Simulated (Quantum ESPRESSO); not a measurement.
Output of a Quantum ESPRESSO run (abridged):

```
     file Al.pbe-n-kjpaw_psl.1.0.0.UPF: wavefunction(s)  3S 3P renormalized
     G-vector sticks info
     --------------------
     sticks:   dense  smooth     PW     G-vecs:    dense   smooth      PW
     Sum         933     465    145                21247     7497    1365

     bravais-lattice index     =            6
     lattice parameter (alat)  =       5.3884  a.u.
     unit-cell volume          =     156.4517 (a.u.)^3
     number of atoms/cell      =            2
     number of atomic types    =            2
     number of electrons       =        20.00
     number of Kohn-Sham states=           14
     kinetic-energy cutoff     =      50.0000  Ry
     charge density cutoff     =     400.0000  Ry
     scf convergence threshold =      1.0E-09
     mixing beta               =       0.7000
     number of iterations used =            8  plain     mixing
     Exchange-correlation= PBESOL
                           (   1   4  10   8   0   0   0)

     crystal axes: (cart. coord. in units of alat)
               a(1) = (   1.000000   0.000000   0.000000 )
               a(2) = (   0.000000   1.000000   0.000000 )
               a(3) = (   0.000000   0.000000   1.000000 )

     reciprocal axes: (cart. coord. in units 2 pi/alat)
               b(1) = (  1.000000  0.000000  0.000000 )
               b(2) = (  0.000000  1.000000  0.000000 )
               b(3) = (  0.000000  0.000000  1.000000 )

     ./Al.pbe-n-kjpaw_psl.1.0.0.UPF
     Pseudo is Projector augmented-wave + core cor, Zval =  3.0
     Shape of augmentation charge: PSQ
     Using radial grid of 1135 points,  6 beta functions with:
     Q(r) pseudized with 0 coefficients

     ./Co_pbe_v1.2.uspp.F.UPF
     Pseudo is Ultrasoft + core correction, Zval = 17.0
     Using radial grid of  863 points,  6 beta functions with:
     Q(r) pseudized with  8 coefficients,  rinner =    1.200   1.200   1.200
                                                       1.200   1.200

     atomic species   valence    mass     pseudopotential
     Al                3.00    26.98150     Al( 1.00)
     Co               17.00    58.93320     Co( 1.00)

      8 Sym. Ops. (no inversion) found

   Cartesian axes

     site n.     atom                  positions (alat units)
         1        Al     tau(   1) = (   0.5000000   0.5000000   0.5175350  )
         2        Co     tau(   2) = (   0.0000000   0.0000000   0.0000000  )

     number of k points=    75  Gaussian smearing, width (Ry)=  0.0073
                       cart. coord. in units 2pi/alat
        k(    1) = (   0.0000000   0.0000000   0.0000000), wk =   0.0039062
        k(    2) = (   0.0000000   0.0000000   0.1250000), wk =   0.0078125
        k(    3) = (   0.0000000   0.0000000   0.2500000), wk =   0.0078125
   [... 72 lines left out ...]

     Dense  grid:    21247 G-vectors     FFT dimensions: (  36,  36,  36)

     Smooth grid:     7497 G-vectors     FFT dimensions: (  25,  25,  25)

     Initial potential from superposition of free atoms

     starting charge      18.9977, renormalised to      20.0000

     Self-consistent Calculation

     iteration #  1     ecut=    50.00 Ry     beta= 0.70
     Davidson diagonalization with overlap
     ethr =  1.00E-02,  avg # of iterations =  4.2

     total energy              =    -324.64517924 Ry
     estimated scf accuracy    <      17.21441034 Ry

     iteration #  2     ecut=    50.00 Ry     beta= 0.70
     Davidson diagonalization with overlap
     ethr =  1.00E-02,  avg # of iterations =  3.2

     total energy              =    -335.49795580 Ry
     estimated scf accuracy    <      47.21017422 Ry

     iteration #  3     ecut=    50.00 Ry     beta= 0.70
     Davidson diagonalization with overlap
     ethr =  1.00E-02,  avg # of iterations =  2.1

     total energy              =    -336.67179983 Ry
     estimated scf accuracy    <       8.78723683 Ry

   [... 15 blocks of this kind left out ...]

     iteration # 19     ecut=    50.00 Ry     beta= 0.70
     Davidson diagonalization with overlap
     ethr =  3.57E-11,  avg # of iterations =  1.0

     total energy              =    -336.80570473 Ry
     estimated scf accuracy    <          3.0E-09 Ry

     iteration # 20     ecut=    50.00 Ry     beta= 0.70
     Davidson diagonalization with overlap
     ethr =  1.51E-11,  avg # of iterations =  1.9

     End of self-consistent calculation

          k = 0.0000 0.0000 0.0000 (   925 PWs)   bands (ev):

   -80.5016 -43.8093 -43.8093 -43.8079   3.0975  11.2128  11.2158  13.3672
    13.3701  13.3701  20.1234  20.1234  20.1241  22.9759

          k = 0.0000 0.0000 0.1250 (   936 PWs)   bands (ev):

   -80.5012 -43.8142 -43.8088 -43.8088   3.3933  11.1713  11.2933  13.2171
    13.2171  13.3839  18.0760  20.5302  20.5302  22.9326

   [... 73 blocks of this kind left out ...]

     the Fermi energy is    14.2031 ev

!    total energy              =    -336.80570473 Ry
     estimated scf accuracy    <          1.1E-12 Ry
     smearing contrib. (-TS)   =      -0.00033947 Ry
     internal energy E=F+TS    =    -336.80536525 Ry

     The total energy is F=E-TS. E is the sum of the following terms:
     one-electron contribution =    -213.16628542 Ry
     hartree contribution      =     117.25863816 Ry
     xc contribution           =     -35.06147616 Ry
     ewald contribution        =    -172.08187927 Ry
     one-center paw contrib.   =     -33.75436257 Ry

     convergence has been achieved in  20 iterations

     Forces acting on atoms (cartesian axes, Ry/au):

     atom    1 type  1   force =     0.00000000    0.00000000   -0.01385059
     atom    2 type  2   force =     0.00000000    0.00000000    0.01385059

     Total force =     0.019588     Total SCF correction =     0.000000

          total   stress  (Ry/bohr**3)                   (kbar)     P=      -56.57
  -0.00038160   0.00000000   0.00000000          -56.14        0.00        0.00
   0.00000000  -0.00038160   0.00000000            0.00      -56.14        0.00
   0.00000000   0.00000000  -0.00039049            0.00        0.00      -57.44

   JOB DONE.
```

Q: Reconstruct the input of this run.

A: Other spellings and defaults could give the same log, and not every line can be read from it. The input that was run (DFT, PBEsol, plane waves, SSSP 1.1.2 efficiency (PBE) pseudopotentials):

```fortran
&control
  calculation = 'scf'
  prefix = 'pwscf'
  outdir = './work'
  pseudo_dir = './'
  tprnfor = .true.
  tstress = .true.
/
&system
  ibrav = 6
  celldm(1) = 5.38840287
  celldm(3) = 1.0000000000
  nat = 2
  ntyp = 2
  ecutwfc = 50
  ecutrho = 400
  occupations = 'smearing'
  smearing = 'gauss'
  degauss = 0.0073499
  input_dft = 'pbesol'
/
&electrons
  conv_thr = 1.0d-9
/
ATOMIC_SPECIES
Al    26.9815  Al.pbe-n-kjpaw_psl.1.0.0.UPF
Co    58.9332  Co_pbe_v1.2.uspp.F.UPF
ATOMIC_POSITIONS crystal
Al    0.50000000    0.50000000    0.51753500
Co    0.00000000    0.00000000    0.00000000
K_POINTS automatic
8 8 8  0 0 0
```

The starting cell has typed, rounded lattice constants, without a prior relaxation at this level. Its lattice was rescaled by up to half a per cent. One atom was moved a little off its site on purpose. Spin polarisation is off. With a pressure of about -6 GPa the cell is away from its equilibrium volume at this level.
